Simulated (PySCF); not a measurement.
B(CF3)(H)(Me) (C₂H₄BF₃), SMILES CBC(F)(F)F.

The structure is a stationary point at r2SCAN-D4/def2-SVP. The structure was generated by enumeration, and PubChem lists no compound with its InChIKey, so it may never have been made.

Two levels are set side by side: PBE/def2-TZVP (PySCF) and HF/def2-TZVP (PySCF). Same geometry, gas phase. Differences are taken from unrounded values.

| quantity | PBE |
|---|---|
| orbital gap (eV) | 4.97 |
| highest occupied level (eV) | -7.95 |
| lowest empty level (eV) | -2.98 |
| dipole moment (D) | 2.39 |
| mean polarisability (bohr³) | 42.1 |

Problem. These are the PBE values. What does HF give? (Estimate from the structure and the level; the computed values follow.)

Solution. 
```csv
quantity,HF,PBE minus HF
orbital gap (eV),15.31,-10.34
highest occupied level (eV),-13.58,5.64
lowest empty level (eV),1.72,-4.70
dipole moment (D),2.77,-0.39
mean polarisability (bohr³),36.5,5.7
```

PBE's occupied levels lie high since its potential decays too fast outside the molecule; exact exchange lowers them and widens the gap. PBE's more diffuse valence density responds more strongly to a field. Differences between two approximate levels are no errors against the true value.

Rough cost on one machine, each run with all the roots and properties that it gave: HF against PBE about 1/3.
